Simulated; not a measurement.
# Band edges and screening of 2H-MOS layers

How do lattice constant, gap, band edges against the vacuum and out-of-plane screening change with the metal?

**Method.** Plane waves with PAW datasets (the program's set soft_2), PBE with D3(BJ) or D4 dispersion as listed, spin-polarised where a moment is listed. Cell and atoms are relaxed, then single points with 18 Å of vacuum and a dipole correction give the bands along the symmetry path and the vacuum levels; the slope of the dipole p over the fields up to 0.1 V/Å along the normal (atoms held, so electronic screening alone; stronger fields, where run, are left out of the fit) is quoted as p/(ε₀AE), the thickness of a perfect conductor with the same dipole.

The runs side by side:

| layer | upper / lower face | dispersion | moment (μB a cell) | a (Å) | gap (eV) | ionisation energy (eV) | affinity (eV) | work function (eV) | vacuum step (eV) | outer atoms apart (Å) | equivalent conductor (Å) |
| --- | --- | --- | --- | --- | --- | --- | --- | --- | --- | --- | --- |
| 2H-VOS | O / S | D3 | 0.7 | 2.93 | none | - | - | 6.33 | +0.88 | 2.60 | 4.20 |
| 2H-MoOS | O / S | D3 | - | 2.98 | 1.20 | 6.74 | 5.54 | - | +1.80 | 2.78 | 4.30 |
| 2H-WOS | O / S | D3 | - | 2.99 | 1.67 | 6.48 | 4.81 | - | +1.65 | 2.81 | 4.30 |
| 2H-TaOS | O / S | D3 | 0.6 | 3.13 | none | - | - | 5.81 | +0.12 | 2.74 | 4.24 |

**Reading.** The rows are sorted by lattice constant, from 2.93 Å (2H-VOS) to 3.13 Å (2H-TaOS). 2 of the 4 layers have a gap over 0.05 eV, from 1.20 eV (2H-MoOS) to 1.67 eV (2H-WOS). The equivalent conductor thickness less the distance between the outer atoms runs from +1.5 to +1.6 Å. Ionisation energies on the upper face run from 6.48 eV (2H-WOS) to 6.74 eV (2H-MoOS). The work functions of the gapless layers run from 5.81 eV (2H-TaOS) to 6.33 eV (2H-VOS). Layers without a mirror or inversion between their faces carry a dipole and a step between the vacuum levels, largest in 2H-MoOS, 1.80 eV. 2H-VOS and 2H-TaOS keep a moment.

**Limits.** PBE gaps usually lie under quasiparticle gaps, and spin-orbit coupling and excitons are left out. The layers are built from prototypes, and no phonons were run to test their stability; OH-capped layers and open-shell layers run without spin are not listed. In the rows with elements from Sb on, spin-orbit coupling can change gaps by tenths of an eV. Edges and work functions are for the upper face; the vacuum step is the upper vacuum level less the lower. Spin-polarised layers come from one ferromagnetic start in the smallest cell, without a Hubbard term, so a missing gap can be the functional's fault. The table is a selection: not every member that was run is listed.

Wall times in the study that this comes from, which may hold more runs than are used here (3 atoms, cutoff 420 eV), on shared hosts:

| run | level | formula | k-mesh | hardware | runs | wall time |
| --- | --- | --- | --- | --- | --- | --- |
| cell relaxation | PBE-D3(BJ), spin-polarised | VSO | 12×12×1 | 2 threads of Intel Xeon Platinum 8488C (Sapphire Rapids) | 1 | 60 s |
| SCF, bands and DOS | PBE-D3(BJ), spin-polarised | VSO | 18×18×1 | 2 threads of Intel Xeon Platinum 8488C (Sapphire Rapids) | 1 | 15 s |
| SCF and bands | PBE-D3(BJ), spin-polarised | VSO | 18×18×1 | 2 threads of Intel Xeon Platinum 8488C (Sapphire Rapids) | 2 | 15 s each |
| cell relaxation | PBE-D3(BJ) | MoSO | 12×12×1 | 2 threads of Arm Neoverse V1 | 1 | 41 s |
| SCF, bands and DOS | PBE-D3(BJ) | MoSO | 18×18×1 | 2 threads of Arm Neoverse V1 | 1 | 14 s |
| SCF and bands | PBE-D3(BJ) | MoSO | 18×18×1 | 2 threads of Arm Neoverse V1 | 2 | 14 s each |
| cell relaxation | PBE-D3(BJ) | WSO | 12×12×1 | 2 threads of Arm Neoverse V2 | 1 | 44 s |
| SCF, bands and DOS | PBE-D3(BJ) | WSO | 18×18×1 | 2 threads of Arm Neoverse V2 | 1 | 9.7 s |
| SCF and bands | PBE-D3(BJ) | WSO | 18×18×1 | 2 threads of Arm Neoverse V2 | 2 | 11 s each |
| cell relaxation | PBE-D3(BJ), spin-polarised | TaSO | 12×12×1 | 2 threads of Arm Neoverse V2 | 1 | 81 s |
| SCF, bands and DOS | PBE-D3(BJ), spin-polarised | TaSO | 18×18×1 | 2 threads of Arm Neoverse V2 | 1 | 21 s |
| SCF and bands | PBE-D3(BJ), spin-polarised | TaSO | 18×18×1 | 2 threads of Arm Neoverse V2 | 2 | 20 s each |
